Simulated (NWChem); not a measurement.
Molecule: C3H5B; SMILES CBC#C

All runs: NWChem. STO-3G and 3-21G are far too small for this property and stand as cheap habits. The geometry was optimised at PBE0/def2-SVP. Field at 589 nm.

For level B3LYP/def2-SVPD:

* **isotropic polarisability (bohr³)**: 54.1
* **anisotropy (bohr³)**: 37.4

Task: How do the values read with level B3LYP/STO-3G instead?

Result: 
| Item | Result |
|---|---|
| isotropic polarisability (bohr³) | 23.9 |
| anisotropy (bohr³) | 32.5 |
